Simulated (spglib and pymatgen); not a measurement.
Space group Pnma (No. 62); a = 5.486 Å, b = 7.637 Å, c = 4.871 Å, α = 90.00°, β = 90.00°, γ = 90.00°

```
atom  site  symmetry       x       y       z
----  ----  --------  ------  ------  ------
B       4c       .m.  0.3882  0.2500  0.0645
Pd      8d         1  0.1793  0.0718  0.3249
Pd      4c       .m.  0.0390  0.2500  0.8419
```

### Question
What layers does a cut along (011) meet, and what is the surface unit cell?

### Answer
Surface mesh 5.486 Å × 9.058 Å, angle 90.0°, area 49.70 Å². The stacking repeats (up to a lateral shift) every 4.107 Å. Layers (atoms within 0.1 Å grouped), per mesh:

```csv
layer,height (Å),atoms,gap to next (Å)
1,0.00,Pd2,0.34
2,0.34,B2,0.28
3,0.62,Pd2,0.64
4,1.25,Pd2,0.75
5,2.01,Pd2,0.64
6,2.64,Pd2,0.28
7,2.92,B2,0.34
8,3.26,Pd2,0.85
```

Structure: Materials Project mp-20517, relaxed with DFT. Analysis: spglib and pymatgen, 0.01 Å.
